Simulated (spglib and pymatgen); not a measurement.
```cif
data_As8Ba2Fe8Na2
_chemical_formula_sum 'Na2 Ba2 Fe8 As8'
_space_group_name_H-M_alt 'Cmmm'
_space_group_IT_number 65
_space_group_name_Hall '-C 2 2'
_cell_length_a 5.45873
_cell_length_b 12.82535
_cell_length_c 5.46282
_cell_angle_alpha 90.000
_cell_angle_beta 90.000
_cell_angle_gamma 90.000
loop_
_atom_site_label
_atom_site_type_symbol
_atom_site_symmetry_multiplicity
_atom_site_Wyckoff_symbol
_atom_site_fract_x
_atom_site_fract_y
_atom_site_fract_z
_atom_site_occupancy
Na1 Na 2 a 0.00000 0.00000 0.00000 1
Ba1 Ba 2 c 0.00000 0.50000 0.50000 1
Fe1 Fe 8 m 0.25000 0.25000 0.24956 1
As1 As 4 i 0.00000 0.35024 0.00000 1
As2 As 4 j 0.50000 0.35021 0.50000 1
```

**Question.** Which lines does a powder of this crystal give with Cu Kα radiation (λ = 1.54184 Å)?

**Answer.** Simulated powder pattern, Cu Kα, λ = 1.54184 Å (kinematic, ideal powder, no thermal factors, no anomalous dispersion; the 30 strongest lines at most, above 1 %, up to 2θ = 90°):

| 2θ (°) | d (Å) | I/Imax (%) | hkl |
|---|---|---|---|
| 13.81 | 6.413 | 29 | (020) |
| 16.23 | 5.463 | 6.7 | (001) |
| 17.66 | 5.023 | 11 | (110) |
| 21.37 | 4.158 | 7.3 | (021) |
| 26.48 | 3.366 | 4.3 | (130) |
| 27.82 | 3.206 | 3.4 | (040) |
| 31.21 | 2.866 | 100 | (131) |
| 32.79 | 2.731 | 5.6 | (002) |
| 32.81 | 2.729 | 5.6 | (200) |
| 35.73 | 2.513 | 15 | (022) |
| 35.75 | 2.511 | 15 | (220) |
| 37.48 | 2.400 | 3.4 | (112) |
| 39.49 | 2.282 | 2.9 | (221) |
| 42.30 | 2.137 | 5.3 | (151) |
| 43.53 | 2.079 | 11 | (042) |
| 43.55 | 2.078 | 11 | (240) |
| 47.07 | 1.931 | 38 | (202) |
| 49.29 | 1.849 | 3.9 | (222) |
| 54.51 | 1.683 | 20 | (062) |
| 54.53 | 1.683 | 20 | (260) |
| 57.48 | 1.603 | 4.9 | (080) |
| 57.55 | 1.602 | 17 | (133) |
| 57.58 | 1.601 | 17 | (331) |
| 65.10 | 1.433 | 3.3 | (262)+(153) |
| 68.73 | 1.366 | 5.8 | (004) |
| 68.79 | 1.365 | 5.8 | (400) |
| 70.43 | 1.337 | 5.1 | (191) |
| 77.37 | 1.233 | 7.8 | (282) |
| 77.44 | 1.232 | 7.1 | (333) |
| 87.37 | 1.116 | 3.0 | (1 11 1) |

The structure is the DFT-relaxed one (GGA, GGA+U or r2SCAN) of Materials Project entry mp-1227868. (spglib and pymatgen; tolerance 0.01 Å.)
